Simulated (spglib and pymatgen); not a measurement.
## CeAl6Pd: a form to analyse

Here is the system:

```yaml
crystal:
  lattice:
    - [4.28686, 0.00000, 0.00000]
    - [0.00000, 4.28686, 0.00000]
    - [0.00000, 0.00000, 8.33190]
  atoms:
    - { symbol: Ce, position: [0.00000, 0.00000, 0.50000] }
    - { symbol: Al, position: [0.50000, 0.50000, 0.35196] }
    - { symbol: Al, position: [0.50000, 0.50000, 0.64804] }
    - { symbol: Al, position: [0.00000, 0.50000, 0.16770] }
    - { symbol: Al, position: [0.00000, 0.50000, 0.83230] }
    - { symbol: Al, position: [0.50000, 0.00000, 0.16770] }
    - { symbol: Al, position: [0.50000, 0.00000, 0.83230] }
    - { symbol: Pd, position: [0.00000, 0.00000, 0.00000] }
```

### Question
What is the symmetry of this crystal? Give space group, standard cell and sites.

### Answer
Tetragonal, point group 4/mmm, Pearson symbol tP8; the primitive cell holds 8 atoms. Sites, in one of the equivalent choices of origin:

Space group P4/mmm (No. 123); a = b = 4.2869 Å, c = 8.3319 Å, α = β = γ = 90.00°

```json
[
 {"atom": "Ce", "site": "1b", "symmetry": "4/mmm", "x": "0.0000", "y": "0.0000", "z": "0.5000"},
 {"atom": "Al", "site": "2h", "symmetry": "4mm", "x": "0.5000", "y": "0.5000", "z": "0.3520"},
 {"atom": "Al", "site": "4i", "symmetry": "2mm.", "x": "0.0000", "y": "0.5000", "z": "0.1677"},
 {"atom": "Pd", "site": "1a", "symmetry": "4/mmm", "x": "0.0000", "y": "0.0000", "z": "0.0000"}
]
```

Coordinates from mp-1213784 of the Materials Project (computed, not measured). Worked out with spglib and pymatgen to 0.01 Å.
